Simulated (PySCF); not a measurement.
Gas-phase reaction: 2 C₂F₅ = 2 C₂F₄ + F₂

Computed with PySCF and rigid-rotor harmonic-oscillator thermochemistry at 1 bar. † marks an energy on the PBE0/def2-TZVP geometry and frequencies; other levels use their own. MP2 and CCSD(T) freeze the core. 6-31G* has spherical d functions here. Open shells (unrestricted): C₂F₅ (multiplicity 2); the rest are closed-shell singlets. B3LYP is the form with VWN-RPA correlation. C₂F₅: computed as isolated molecules; such fragments, hydroxides, amides, oligomers or adducts are transient or little studied in the gas. MP2 isn't extrapolated to the basis-set limit; its ΔH°(298 K) is 509.6 kJ in def2-SVP and 479.6 kJ in def2-TZVPP. CCSD(T) isn't extrapolated to the basis-set limit. The harmonic model lacks anharmonicity and excited electronic states, which grow with temperature; levels with a mode under 35 cm⁻¹ are left out. Internal rotation in C₂F₅ is treated as a harmonic vibration of one conformer, which makes the entropy rough.

```json
[
 {"level": "B3LYP/6-31G*", "ΔE electronic, kJ": "472", "ΔH°(298 K), kJ": "466", "ΔS°(298 K), J/K": "116", "ΔG°(1400 K), kJ": "310"},
 {"level": "CCSD(T)/def2-SVP†", "ΔE electronic, kJ": "488", "ΔH°(298 K), kJ": "483", "ΔS°(298 K), J/K": "118", "ΔG°(1400 K), kJ": "324"},
 {"level": "HF/def2-TZVP†", "ΔE electronic, kJ": "632", "ΔH°(298 K), kJ": "627", "ΔS°(298 K), J/K": "118", "ΔG°(1400 K), kJ": "469"},
 {"level": "M06-2X/def2-TZVP†", "ΔE electronic, kJ": "485", "ΔH°(298 K), kJ": "480", "ΔS°(298 K), J/K": "118", "ΔG°(1400 K), kJ": "321"},
 {"level": "MP2/def2-SVP†", "ΔE electronic, kJ": "514", "ΔH°(298 K), kJ": "510", "ΔS°(298 K), J/K": "118", "ΔG°(1400 K), kJ": "351"},
 {"level": "PBE0/def2-TZVP", "ΔE electronic, kJ": "478", "ΔH°(298 K), kJ": "474", "ΔS°(298 K), J/K": "118", "ΔG°(1400 K), kJ": "315"},
 {"level": "LDA/def2-TZVP†", "ΔE electronic, kJ": "461", "ΔH°(298 K), kJ": "456", "ΔS°(298 K), J/K": "118", "ΔG°(1400 K), kJ": "298"}
]
```
ΔH° is lowest at LDA/def2-TZVP† and highest at HF/def2-TZVP†. No reference value is set beside these.
